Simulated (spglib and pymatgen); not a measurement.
## TaTlS₃: one structure

```
CELL_PARAMETERS angstrom
      9.36355     0.00000     0.00000
      0.00000     3.52053     0.00000
      0.00000     0.00000    14.44186
ATOMIC_POSITIONS crystal
  Ta 0.65999 0.25000 0.92990
  Ta 0.34001 0.75000 0.07010
  Ta 0.84001 0.75000 0.42990
  Ta 0.15999 0.25000 0.57010
  Tl 0.52177 0.75000 0.67224
  Tl 0.47823 0.25000 0.32776
  Tl 0.97823 0.25000 0.17224
  Tl 0.02177 0.75000 0.82776
  S  0.52165 0.25000 0.09838
  S  0.47835 0.75000 0.90162
  S  0.97835 0.75000 0.59838
  S  0.02165 0.25000 0.40162
  S  0.75252 0.25000 0.78676
  S  0.24748 0.75000 0.21324
  S  0.74748 0.75000 0.28676
  S  0.25252 0.25000 0.71324
  S  0.69332 0.25000 0.49969
  S  0.30668 0.75000 0.50031
  S  0.80668 0.75000 0.99969
  S  0.19332 0.25000 0.00031
```

Convert this structure to an XYZ file.


```xyz
20
Lattice="9.3636 0.0000 0.0000 0.0000 3.5205 0.0000 0.0000 0.0000 14.4419" Properties=species:S:1:pos:R:3 pbc="T T T"
Ta     6.1798     0.8801    13.4295
Ta     3.1837     2.6404     1.0124
Ta     7.8655     2.6404     6.2086
Ta     1.4981     0.8801     8.2333
Tl     4.8856     2.6404     9.7084
Tl     4.4779     0.8801     4.7335
Tl     9.1597     0.8801     2.4875
Tl     0.2038     2.6404    11.9544
S      4.8845     0.8801     1.4208
S      4.4791     2.6404    13.0211
S      9.1608     2.6404     8.6417
S      0.2027     0.8801     5.8001
S      7.0463     0.8801    11.3623
S      2.3173     2.6404     3.0796
S      6.9991     2.6404     4.1413
S      2.3645     0.8801    10.3005
S      6.4919     0.8801     7.2165
S      2.8716     2.6404     7.2254
S      7.5534     2.6404    14.4374
S      1.8102     0.8801     0.0045
```

Structure: Materials Project mp-10795, relaxed with DFT. Analysis: spglib and pymatgen, 0.01 Å.
